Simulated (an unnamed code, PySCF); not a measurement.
Sn(H)2(Cl)(OEt) (C2H7ClOSn), SMILES CC[O][SnH2][Cl]. Atoms are numbered in the order given.

```xyz
12

Sn     0.6223     0.6711     0.1554
Cl     1.7214    -1.4032    -0.1956
O     -1.2837     0.3764    -0.3153
C     -2.0442    -0.6455     0.3087
C     -3.4480    -0.6303    -0.2701
H      1.1885     1.8094    -0.9821
H      0.7695     1.0280     1.8273
H     -2.0902    -0.4933     1.4076
H     -1.5787    -1.6370     0.1436
H     -3.9260     0.3458    -0.0937
H     -4.0692    -1.4150     0.1913
H     -3.4137    -0.8029    -1.3569
```
Charge 0, spin multiplicity 1.

Geometry: B3LYP-D3(BJ)/def2-SVP. The def2 effective core potentials stand for the cores of Sn; spin–orbit coupling is left out. Other conformers were not sampled.

Two levels are set side by side: PBE-D3(BJ)/def2-SVP (unnamed code) and B3LYP-D3(BJ)/def2-SVP (unnamed code). Each level has its own optimised geometry; the coordinates shown are those of the second. Frequencies come from the Hessian of PySCF at each geometry. Differences are taken from unrounded values.

| quantity | B3LYP-D3(BJ) | PBE-D3(BJ) | PBE-D3(BJ) minus B3LYP-D3(BJ) |
|---|---|---|---|
| mean bond length (Å) | 1.476 | 1.485 | 0.009 |
| bond Sn1–Cl2 (Å) | 2.374 | 2.379 | 0.005 |
| bond Sn1–O3 (Å) | 1.985 | 2.003 | 0.017 |
| bond O3–C4 (Å) | 1.418 | 1.425 | 0.007 |
| bond C4–C5 (Å) | 1.518 | 1.521 | 0.002 |
| bond Sn1–H6 (Å) | 1.706 | 1.717 | 0.011 |
| bond Sn1–H7 (Å) | 1.716 | 1.728 | 0.012 |
| bond C4–H8 (Å) | 1.110 | 1.119 | 0.009 |
| bond C4–H9 (Å) | 1.108 | 1.117 | 0.009 |
| bond C5–H10 (Å) | 1.101 | 1.108 | 0.007 |
| bond C5–H11 (Å) | 1.102 | 1.109 | 0.007 |
| bond C5–H12 (Å) | 1.101 | 1.108 | 0.007 |
| highest harmonic wavenumber (cm⁻¹) | 3126 | 3074 | -52 |
| mean harmonic wavenumber (cm⁻¹) | 1233 | 1198 | -35 |
| zero-point energy (kcal/mol) | 52.90 | 51.40 | -1.50 |

Exact exchange shortens and stiffens bonds; PBE has none. Differences between two approximate levels are no errors against the true value.
